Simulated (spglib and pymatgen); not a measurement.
**BaTl4: one structure**

The cell below is in an arbitrary setting: basis, origin, orientation and order of atoms are not standard.

```
CELL_PARAMETERS angstrom
      6.33984     2.70532     0.00000
     17.38455     0.00000    -9.49460
    -12.67969     0.00000     0.00000
ATOMIC_POSITIONS crystal
  Ba 0.98236 0.82425 0.85495
  Ba 0.98236 0.24493 0.63417
  Tl 0.98236 0.57417 0.93855
  Tl 0.98236 0.08634 0.70097
  Tl 0.98236 0.98284 0.78815
  Tl 0.98236 0.85432 0.19228
  Tl 0.98236 0.49501 0.55057
  Tl 0.98236 0.21486 0.29684
  Tl 0.98236 0.42048 0.18044
  Tl 0.98236 0.64870 0.30868
```

Reduce this cell to its standard setting and name the space group.

Monoclinic, point group 2/m, Pearson symbol mS20; the primitive cell holds 10 atoms. Sites, in one of the equivalent choices of origin:

Space group C2/m (No. 12); a = 12.6797 Å, b = 5.4106 Å, c = 10.5964 Å, α = γ = 90.00°, β = 116.36°

```
atom  site  symmetry       x       y       z
----  ----  --------  ------  ------  ------
Ba      4i         m  0.1793  0.0000  0.7103
Tl      4i         m  0.4047  0.0000  0.5518
Tl      4i         m  0.1544  0.0000  0.0396
Tl      4i         m  0.1280  0.0000  0.3197
Tl      4i         m  0.4500  0.0000  0.1141
```

Coordinates from mp-1091391 of the Materials Project (computed, not measured). Worked out with spglib and pymatgen to 0.01 Å.
